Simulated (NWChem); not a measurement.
System: C₄H₅FO; SMILES C1(CC(=O)C1)F

```xyz
11

O     -0.0036     2.3039     0.0000
C      0.0025     1.1097     0.0000
C     -0.0581     0.0506     1.0958
C     -0.4572    -0.9533     0.0000
F      0.2453    -2.1225     0.0000
C     -0.0581     0.0506    -1.0958
H      0.9519    -0.1811     1.4740
H     -0.7317     0.2285     1.9466
H     -1.5330    -1.1917     0.0000
H     -0.7317     0.2285    -1.9466
H      0.9519    -0.1811    -1.4740
```
Atoms are numbered in this order, from 1.

All runs: NWChem. Pople sets run with spherical d functions. STO-3G and 3-21G are far too small for this property and stand as cheap habits. Geometry: optimised at PBE0/def2-SVP. GIAO values for the isolated, static molecule; σ is the absolute isotropic shielding, δ = σ(reference) − σ with the isolated reference molecule computed at the same levels (13C: tetramethylsilane, 19F: trichlorofluoromethane, 1H: tetramethylsilane, 17O: water).

For level Hartree-Fock/6-31G*:

```
Item        Result
----------  ------
δ O1 (ppm)   596.0
δ C2 (ppm)   192.1
δ C3 (ppm)    48.0
δ F5 (ppm)  -151.4
δ H7 (ppm)    3.20
δ H9 (ppm)    5.01
```

What are these values for level Hartree-Fock/STO-3G?

δ O1 (ppm): 626.8
δ C2 (ppm): 143.2
δ C3 (ppm): 45.1
δ F5 (ppm): -77.9
δ H7 (ppm): 3.05
δ H9 (ppm): 2.67
